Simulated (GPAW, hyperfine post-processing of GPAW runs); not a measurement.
# LiV2OF5: isotropic lines and sites in a paramagnetic 17O spectrum

Calculated values: DFT, revPBE+U, plane-wave PAW, GPAW setups, collinear spin, scalar-relativistic (GPAW), contact and point-dipole shifts scaled to 320 K with Θ = 0 K (a pure Curie law); spin-only moments, above the ordering temperature.

```xyz
9
Lattice="5.1580 0.0000 0.0000 -2.4675 4.5648 0.0000 -2.5531 -1.5205 4.6656" Properties=species:S:1:pos:R:3 pbc="T T T"
V     0.1146   -0.0176    2.1234
V    -2.5399    1.5813    4.6093
F     1.7237    3.1234    1.0474
F    -1.8834    3.1575    3.4754
F     1.1153    1.2479    3.3813
F    -0.7237    1.4737    1.0450
F    -1.4117    0.3054    3.4801
O     1.5951   -0.2334    1.0209
Li    2.5412    1.4154    0.4072
```

17O MAS at 7.05 T (40.7 MHz), 60 kHz, 320 K; contact and dipolar shift alone, no orbital or quadrupolar part; lines under 1.5 % of the strongest are left out. NMR lines, with heights relative to the strongest:

| position (ppm) | intensity |
| --- | --- |
| -7524.9 | 2.3 |
| -6051.0 | 30 |
| -4577.1 | 100 |
| -3103.2 | 18 |
| -1629.3 | 7.6 |

Q: Find the isotropic shifts among the lines and assign them to the O sites.

Sidebands are spaced by 1474 ppm (the spinning rate over the resonance of 40.7 MHz). An isotropic line need not be the tallest: it is the area-weighted centre of its own family of sidebands, and the one that stays put when the rate is changed. Isotropic shifts: -4577 ppm for atom 8 (bonded to 2 V at 1.86 Å), reduced anisotropy 2592 ppm.

Wall times in the study that this comes from, which may hold more runs than are used here (GPAW, SCF, LiV2OF5, 9 atoms, k-mesh 5×5×4), all on 4 MPI ranks of Arm Neoverse V2, shared host:

| level | cutoff | runs | wall time |
| --- | --- | --- | --- |
| revPBE+U, spin-polarised | 500 eV | 5 | 5.4 to 8.5 min each |
| LDA+U, spin-polarised | 500 eV | 1 | 10 min |
| revPBE+U, spin-polarised | 650 eV | 1 | 8.8 min |

[Logs are printed without paths, hosts, clocks, repeated set-up lines and the standing remarks that a program may print on its own settings, such as how far it seeks lower states.]

[Hosts, paths, dates, database ids (printed as entryN), source tags and the programs' standing remarks are cut or masked in the printed files.]
